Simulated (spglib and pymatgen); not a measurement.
## Er(FeB)2: a form to analyse

Space group I4/mmm (No. 139); a = 3.4582 Å, b = 3.4582 Å, c = 9.4739 Å, α = 90.00°, β = 90.00°, γ = 90.00°

| atom | site | symmetry | x | y | z |
|---|---|---|---|---|---|
| Er | 2a | 4/mmm | 0.0000 | 0.0000 | 0.0000 |
| Fe | 4d | -4m2 | 0.0000 | 0.5000 | 0.2500 |
| B | 4e | 4mm | 0.0000 | 0.0000 | 0.3867 |

Q: Which lines does a powder of this crystal give with Mo Kα radiation (λ = 0.71073 Å)?

A: Simulated powder pattern, Mo Kα, λ = 0.71073 Å (kinematic, ideal powder, no thermal factors, no anomalous dispersion; the 30 strongest lines at most, above 1 %, up to 2θ = 45°):

```csv
2θ (°),d (Å),I/Imax (%),hkl
8.60,4.737,4.3,(002)
12.56,3.249,79,(101)
16.71,2.445,3.6,(110)
17.26,2.368,28,(004)
17.53,2.332,46,(103)
18.83,2.173,100,(112)
23.72,1.729,28,(200)
24.11,1.701,1.2,(114)
24.70,1.662,19,(105)
25.28,1.624,1.9,(202)
26.93,1.526,22,(211)
29.48,1.397,24,(204)
29.65,1.389,20,(213)
31.08,1.326,21,(116)
32.75,1.260,6.6,(107)
33.79,1.223,9.1,(220)
34.51,1.198,13,(215)
34.92,1.184,4.0,(008)
36.19,1.144,4.4,(301)
38.18,1.086,9.9,(224)
38.32,1.083,4.5,(303)
38.96,1.066,20,(312)
40.84,1.018,6.4,(217)
41.33,1.007,2.7,(109)
42.30,0.985,3.4,(305)
42.66,0.977,7.9,(208)
43.73,0.954,4.7,(321)
```

Coordinates from mp-3190 of the Materials Project (computed, not measured). Worked out with spglib and pymatgen to 0.01 Å.
